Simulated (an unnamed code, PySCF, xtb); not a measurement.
Homolysis of single bonds, series acetyl-X. Gas-phase values, no solvent. One relaxed conformer stands for each flexible species; it need not be the lowest. Strings in code marks are SMILES.

Quantity: homolytic bond dissociation enthalpy at 298 K (no spin–orbit term), in kcal/mol. The restricted reference of `CC(=O)C=O` is unstable towards unrestricted orbitals. Enthalpy corrections at 298 K come from GFN2-xTB frequencies (xtb).

Level 1: M06-2X/6-31G* // PBE-D3(BJ)/def2-TZVP (PySCF)
Level 2: PBE/6-31G* // PBE-D3(BJ)/def2-TZVP (PySCF)
Level 3: frozen-core MP2/6-31G* // PBE-D3(BJ)/def2-TZVP (PySCF)
Level 4: HF/cc-pVTZ // PBE-D3(BJ)/def2-TZVP (unnamed code)

```json
[
 {"species": "C–C bond of `CC(=O)O` (O–C–O–H torsion 0°), giving `O=[C]O` (O–C–O–H torsion 0°) and `[CH3]`", "level 2": "95.9", "level 3": "96.6", "level 4": "69.6"},
 {"species": "C–C bond of `CC(=O)S` (O–C–S–H torsion 0°), giving `O=[C]S` (O–C–S–H torsion 180°) and `[CH3]`", "level 2": "84.5", "level 3": "84.9", "level 4": "56.7"},
 {"species": "C–C bond of `CC(N)=O`, giving `N[C]=O` and `[CH3]`", "level 2": "87.7", "level 3": "88.3", "level 4": "61.8"},
 {"species": "C–C bond of `CC(=O)[SeH]` (O–C–Se–H torsion 0°), giving `O=[C][SeH]` (O–C–Se–H torsion 180°) and `[CH3]`", "level 2": "81.1", "level 3": "81.1", "level 4": "51.7"},
 {"species": "C–C bond of `C[C](=O)[GeH3]`, giving `O=[C][GeH3]` and `[CH3]`", "level 2": "77.5", "level 3": "76.3", "level 4": "48.3"},
 {"species": "C–C bond of `[C-]#[N+]C(C)=O`, giving `[C-]#[N+][C]=O` and `[CH3]`", "level 2": "91.1", "level 3": "97.1", "level 4": "68.3"},
 {"species": "C–C bond of `CC(=O)C=O` (O–C–C–O torsion 180°), giving `O=[C]C=O` and `[CH3]`", "level 2": "79.3", "level 3": "95.5", "level 4": "60.3"}
]
```

**Question.** What does level 1 give for each?

**Answer.** 
- C–C bond of `CC(=O)O` (O–C–O–H torsion 0°), giving `O=[C]O` (O–C–O–H torsion 0°) and `[CH3]`: 100.1
- C–C bond of `CC(=O)S` (O–C–S–H torsion 0°), giving `O=[C]S` (O–C–S–H torsion 180°) and `[CH3]`: 87.4
- C–C bond of `CC(N)=O`, giving `N[C]=O` and `[CH3]`: 91.7
- C–C bond of `CC(=O)[SeH]` (O–C–Se–H torsion 0°), giving `O=[C][SeH]` (O–C–Se–H torsion 180°) and `[CH3]`: 81.8
- C–C bond of `C[C](=O)[GeH3]`, giving `O=[C][GeH3]` and `[CH3]`: 77.5
- C–C bond of `[C-]#[N+]C(C)=O`, giving `[C-]#[N+][C]=O` and `[CH3]`: 97.6
- C–C bond of `CC(=O)C=O` (O–C–C–O torsion 180°), giving `O=[C]C=O` and `[CH3]`: 87.3
